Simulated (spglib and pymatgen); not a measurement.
**ErNbO4: a form to analyse**

This cell was written in a non-standard basis with a shifted origin.

```xyz
12
Lattice="3.5313 5.4510 0.0000 3.5313 -5.4510 0.0000 -0.1199 -5.4510 -3.7778" Properties=species:S:1:pos:R:3 pbc="T T T"
Er     4.3180    -2.3112    -3.2533
Er     2.6124    -5.1083    -1.3644
Nb     2.6124     0.5503    -1.3644
Nb     4.3180    -7.9698    -3.2533
O      5.7837    -6.8426    -3.5804
O      1.1467    -0.5769    -1.0373
O      2.6934    -4.0559    -3.4075
O      4.0780    -0.5769    -1.6915
O      0.9878    -3.3636    -1.5186
O      2.8524    -6.8426    -2.9262
O      4.2370    -3.3636    -1.2102
O      5.9426    -4.0559    -3.0991
```

What is the symmetry of this crystal? Give space group, standard cell and sites.

Monoclinic, point group 2/m, Pearson symbol mS24; the primitive cell holds 12 atoms. Sites, in one of the equivalent choices of origin:

Space group C2/c (No. 15); a = 7.063 Å, b = 10.902 Å, c = 5.090 Å, α = γ = 90.00°, β = 132.08°

| atom | site | symmetry | x | y | z |
|---|---|---|---|---|---|
| Er | 4e | 2 | 0.0000 | 0.3717 | 0.2500 |
| Nb | 4e | 2 | 0.0000 | 0.1092 | 0.7500 |
| O | 8f | 1 | 0.2503 | 0.0317 | 0.2092 |
| O | 8f | 1 | 0.3343 | 0.2874 | 0.3366 |

Structure: Materials Project mp-5370, relaxed with DFT. Analysis: spglib and pymatgen, 0.01 Å.
